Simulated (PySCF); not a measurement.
Gas-phase reaction: SnH₂Cl₂ + 2 SnF₃ + HCl = 2 SnHF₃ + SnHCl₃

Energies from PySCF, thermal terms from the rigid-rotor harmonic-oscillator model, ideal gas at 1 bar. † marks an energy on the PBE0/def2-TZVP geometry and frequencies; other levels use their own. Open shells (unrestricted): SnF₃ (multiplicity 2); the rest are closed-shell singlets. Sn: scalar-relativistic def2 core potential, no spin-orbit coupling. SnH₂Cl₂, SnF₃, SnHF₃, SnHCl₃: computed as isolated molecules; such fragments, hydroxides, amides, oligomers or adducts are transient or little studied in the gas. The harmonic model lacks anharmonicity and excited electronic states, which grow with temperature; levels with a mode under 35 cm⁻¹ are left out. Soft modes under 120 cm⁻¹ make the harmonic entropy rough for SnH₂Cl₂, SnHCl₃.

ΔH° and ΔS° at 298 K: PBE/def2-SVP -202 kJ, -164 J/K; PBE0/def2-SVP† -227 kJ, -163 J/K; PBE0/def2-TZVP -228 kJ, -163 J/K.

Question: With the heat capacities included, give log10 K (1 bar) at 500, 600, 800, 1000, 1200 K from PBE/def2-SVP, PBE0/def2-SVP†, PBE0/def2-TZVP.

Answer: 
```csv
T (K),PBE/def2-SVP,PBE0/def2-SVP†,PBE0/def2-TZVP
500,12.5,15.2,15.4
600,9.0,11.3,11.4
800,4.7,6.4,6.5
1000,2.1,3.5,3.6
1200,0.5,1.6,1.7
```
